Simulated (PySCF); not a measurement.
Computed with B3LYP-D3(BJ)/def2-TZVP // PBE-D3(BJ)/def2-SVP (PySCF). Isolated molecules, 0 K electronic values unless said otherwise. One relaxed conformer stands for a flexible species; it need not be the lowest. B3LYP has the VWN-RPA correlation part, as in Gaussian. 

Reference species: [Zr(OH)(NH2)3] (neutral, multiplicity 1).

The mean distance from the central atom to its bonded neighbours is 2.030 Å. The charge on the central atom (Mulliken) comes out as 1.72 e and the coordination number is 4.

Changed species: [Zr(OH)3(NH2)] (1 of 4 OH replaced by NH2; the reference has 3 of 4 OH replaced by NH2).

Task: Predict the effect on the mean distance from the central atom to its bonded neighbours, charge on the central atom (Mulliken) and coordination number.

Result: the mean distance from the central atom to its bonded neighbours falls by 0.055 Å, to 1.975 Å; the charge on the central atom (Mulliken) goes up by 0.05 e, to 1.77 e; the coordination number is nearly the same.
